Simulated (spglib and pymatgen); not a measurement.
Space group P2₁/c (No. 14); a = 7.4833 Å, b = 7.6920 Å, c = 12.8734 Å, α = γ = 90.00°, β = 125.06°

| atom | site | symmetry | x | y | z |
|---|---|---|---|---|---|
| K | 4e | 1 | 0.2696 | 0.4380 | 0.2518 |
| Sn | 2a | -1 | 0.0000 | 0.0000 | 0.0000 |
| Br | 4e | 1 | 0.1746 | 0.0075 | 0.2440 |
| Br | 4e | 1 | 0.2267 | 0.7182 | 0.0322 |
| Br | 4e | 1 | 0.3194 | 0.1960 | 0.0358 |

Q: Generate every atomic position in the conventional cell.

A: 18 atoms, in fractional coordinates:

```json
[
 {"atom": "K", "x": "0.2696", "y": "0.0620", "z": "0.7518"},
 {"atom": "K", "x": "0.2696", "y": "0.4380", "z": "0.2518"},
 {"atom": "K", "x": "0.7304", "y": "0.5620", "z": "0.7482"},
 {"atom": "K", "x": "0.7304", "y": "0.9380", "z": "0.2482"},
 {"atom": "Sn", "x": "0.0000", "y": "0.0000", "z": "0.0000"},
 {"atom": "Sn", "x": "0.0000", "y": "0.5000", "z": "0.5000"},
 {"atom": "Br", "x": "0.1746", "y": "0.0075", "z": "0.2440"},
 {"atom": "Br", "x": "0.1746", "y": "0.4925", "z": "0.7440"},
 {"atom": "Br", "x": "0.8254", "y": "0.5075", "z": "0.2560"},
 {"atom": "Br", "x": "0.8254", "y": "0.9925", "z": "0.7560"},
 {"atom": "Br", "x": "0.2267", "y": "0.7182", "z": "0.0322"},
 {"atom": "Br", "x": "0.2267", "y": "0.7818", "z": "0.5322"},
 {"atom": "Br", "x": "0.7733", "y": "0.2182", "z": "0.4678"},
 {"atom": "Br", "x": "0.7733", "y": "0.2818", "z": "0.9678"},
 {"atom": "Br", "x": "0.3194", "y": "0.1960", "z": "0.0358"},
 {"atom": "Br", "x": "0.3194", "y": "0.3040", "z": "0.5358"},
 {"atom": "Br", "x": "0.6806", "y": "0.6960", "z": "0.4642"},
 {"atom": "Br", "x": "0.6806", "y": "0.8040", "z": "0.9642"}
]
```

The structure is the DFT-relaxed one (GGA, GGA+U or r2SCAN) of Materials Project entry mp-574040. (spglib and pymatgen; tolerance 0.01 Å.)
